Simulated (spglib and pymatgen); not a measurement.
This cell was written in a non-standard basis with a shifted origin.

```xyz
20
Lattice="-1.8681 -1.1516 2.0934 0.2581 -11.7030 -6.2078 5.3465 -7.6743 0.5494" Properties=species:S:1:pos:R:3 pbc="T T T"
B      0.6470   -12.0923    -4.0867
B      1.8310    -8.1257    -0.8479
B      4.6147   -14.9046    -2.0930
B      0.4523    -3.2636     0.5965
Fe     3.2229   -11.5151    -1.4704
Fe     3.3520   -17.3666    -4.5744
Rh     1.5039   -10.1546    -0.0590
Rh     3.1289   -16.5287    -2.1154
Rh     0.8138   -12.4080    -1.9145
Rh     3.0737   -14.0273    -0.7886
Rh     0.6477    -4.8788     2.0793
Rh     1.4487    -7.6532     1.2679
Rh    -1.4166   -11.6288    -3.4763
Rh    -1.5826    -4.0996     0.5176
Ru    -0.3844    -8.2538    -0.6985
Ru    -0.2554   -14.1053    -3.8024
Sc     2.4950   -14.1640    -3.5773
Sc     0.5946    -9.7150    -2.8257
Sc     0.5047    -5.6410    -0.6646
Sc     3.9508    -8.8662     0.6364
```

Problem. Reduce this cell to its standard setting and name the space group.

Solution. Tetragonal, point group 4/mmm, Pearson symbol tP20; the primitive cell holds 20 atoms. Sites, in one of the equivalent choices of origin:

Space group P4/mbm (No. 127); a = b = 9.369 Å, c = 3.033 Å, α = β = γ = 90.00°

| atom | site | symmetry | x | y | z |
|---|---|---|---|---|---|
| Sc | 4g | m.2m | 0.1741 | 0.3259 | 0.0000 |
| Fe | 2a | 4/m.. | 0.0000 | 0.0000 | 0.0000 |
| B | 4g | m.2m | 0.3772 | 0.1228 | 0.0000 |
| Ru | 2c | m.mm | 0.0000 | 0.5000 | 0.5000 |
| Rh | 8j | m.. | 0.2148 | 0.0715 | 0.5000 |

Coordinates from mp-1219428 of the Materials Project (computed, not measured). Analysis: spglib and pymatgen, 0.01 Å.
